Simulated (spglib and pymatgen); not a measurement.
```cif
data_Ba4I8
_chemical_formula_sum 'Ba4 I8'
_space_group_name_H-M_alt 'Pnma'
_space_group_IT_number 62
_space_group_name_Hall '-P 2ac 2n'
_cell_length_a 8.99632
_cell_length_b 5.37242
_cell_length_c 10.82613
_cell_angle_alpha 90.000
_cell_angle_beta 90.000
_cell_angle_gamma 90.000
loop_
_atom_site_label
_atom_site_type_symbol
_atom_site_symmetry_multiplicity
_atom_site_Wyckoff_symbol
_atom_site_fract_x
_atom_site_fract_y
_atom_site_fract_z
_atom_site_occupancy
Ba1 Ba 4 c 0.24700 0.25000 0.88415 1
I1 I 4 c 0.02380 0.25000 0.16579 1
I2 I 4 c 0.14263 0.25000 0.57276 1
```

### Question
Treat the ions as point charges Ba +2, I -1: what are the Madelung potentials and the lattice sum per formula unit?

### Answer
Ewald energy -19.97 eV per BaI2 (-1927 kJ/mol). Potentials: Ba (4c) -13.08 V, I (4c at 0.024, 0.250, 0.166) 6.71 V, I (4c at 0.143, 0.250, 0.573) 7.06 V (zero of potential: the cell average). This is the point-charge term alone, without repulsion, polarisation or covalency.

Coordinates from mp-23260 of the Materials Project (computed, not measured). By spglib and pymatgen, symprec 0.01 Å.
